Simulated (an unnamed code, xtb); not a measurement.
One start relaxed at several levels (xtb for GFN2-xTB, else the unnamed code in def2-TZVP; the unnamed code runs restricted): Al(Me)3(NH3), start shape: trigonal monopyramidal, N at the apex.

```xyz
17

Al    -0.1773    -0.3654    -0.3873
C      1.5275    -1.4039    -0.1647
H      1.5866    -2.3470    -0.7180
H      1.7065    -1.6652     0.8830
H      2.4029    -0.8250    -0.4745
C     -1.7758    -0.8045     0.7462
H     -2.6875    -0.9416     0.1545
H     -2.0260    -0.0658     1.5160
H     -1.6311    -1.7477     1.2828
C     -0.2833     1.1117    -1.7431
H     -0.6003     0.7351    -2.7213
H      0.6900     1.5836    -1.9128
H     -0.9716     1.9287    -1.5043
N      0.4801     1.0283     1.0797
H      1.2200     0.6278     1.6474
H     -0.2937     1.2827     1.6853
H      0.8329     1.8680     0.6313
```
Charge 0, spin multiplicity 1.

Bonds are judged by distance (1.2 times the sum of covalent radii, 1.32 for bridging hydrogen, 1.5 where pieces are held stiffly; atoms across a flat four-ring of two O, N, S or halogen bridges, and doubly bridged s-block atoms, are not joined).

| level | first stationary point | lowering from it (kcal/mol) | final structure | point group | Al–C bonds (Å) | Al–N bonds (Å) | C–H bonds (Å) | lowest mode (cm⁻¹) | rough cost (core-s, shared machine) |
|---|---|---|---|---|---|---|---|---|---|
| GFN2-xTB | minimum | 0.0 | same bonds, four-coordinate with largest angles of 118° and 118° | C3v | 2.005 | 2.111 | 1.095 to 1.096 | 53 | - |
| PBE | minimum | 0.0 | same bonds, four-coordinate with largest angles of 117° and 117° | C3v | 1.994 | 2.106 | 1.103 to 1.104 | 81 | 600 |
| B3LYP (VWN5) | minimum | 0.0 | same bonds, four-coordinate with largest angles of 117° and 117° | C3v | 1.989 | 2.103 | 1.096 | 83 | 1000 |
